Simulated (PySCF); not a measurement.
Gas-phase reaction: 2 BI₃ + O₃ → 3 I₂ + B₂O₃

Computed with PySCF and rigid-rotor harmonic-oscillator thermochemistry at 1 bar. † marks an energy on the PBE0/def2-TZVP geometry and frequencies; other levels use their own. CCSD(T) freezes the core. All species are closed-shell singlets. I: scalar-relativistic def2 core potential, no spin-orbit coupling. CCSD(T) isn't extrapolated to the basis-set limit; its ΔH°(298 K) is -811.2 kJ in def2-SVP and -770.5 kJ in def2-TZVPP. The harmonic model lacks anharmonicity and excited electronic states, which grow with temperature; levels with a mode under 35 cm⁻¹ are left out. Strong static correlation: O₃. Soft modes under 120 cm⁻¹ make the harmonic entropy rough for BI₃, B₂O₃. Warning, large T1 diagnostic: O₃ (CCSD(T)/def2-SVP†). Warning, point group unlike the PBE0 one: B₂O₃ (PBE/def2-SVP).

```json
[
 {"level": "CCSD(T)/def2-SVP†", "ΔE electronic, kJ": "-820", "ΔH°(298 K), kJ": "-811", "ΔS°(298 K), J/K": "129", "ΔG°(800 K), kJ": "-913"},
 {"level": "HF/def2-TZVP†", "ΔE electronic, kJ": "-1091", "ΔH°(298 K), kJ": "-1083", "ΔS°(298 K), J/K": "129", "ΔG°(800 K), kJ": "-1184"},
 {"level": "M06-2X/def2-TZVP†", "ΔE electronic, kJ": "-920", "ΔH°(298 K), kJ": "-912", "ΔS°(298 K), J/K": "129", "ΔG°(800 K), kJ": "-1013"},
 {"level": "PBE/def2-SVP", "ΔE electronic, kJ": "-735", "ΔH°(298 K), kJ": "-723", "ΔS°(298 K), J/K": "134", "ΔG°(800 K), kJ": "-830"},
 {"level": "PBE/def2-TZVP†", "ΔE electronic, kJ": "-747", "ΔH°(298 K), kJ": "-738", "ΔS°(298 K), J/K": "129", "ΔG°(800 K), kJ": "-840"},
 {"level": "PBE0/def2-QZVP†", "ΔE electronic, kJ": "-828", "ΔH°(298 K), kJ": "-820", "ΔS°(298 K), J/K": "129", "ΔG°(800 K), kJ": "-921"},
 {"level": "PBE0/def2-TZVP", "ΔE electronic, kJ": "-812", "ΔH°(298 K), kJ": "-803", "ΔS°(298 K), J/K": "129", "ΔG°(800 K), kJ": "-905"},
 {"level": "r2SCAN/def2-TZVP†", "ΔE electronic, kJ": "-782", "ΔH°(298 K), kJ": "-774", "ΔS°(298 K), J/K": "129", "ΔG°(800 K), kJ": "-875"},
 {"level": "ωB97X-V/def2-TZVP†", "ΔE electronic, kJ": "-827", "ΔH°(298 K), kJ": "-819", "ΔS°(298 K), J/K": "129", "ΔG°(800 K), kJ": "-920"}
]
```
ΔH° is lowest at HF/def2-TZVP† and highest at PBE/def2-SVP. No reference value is set beside these.
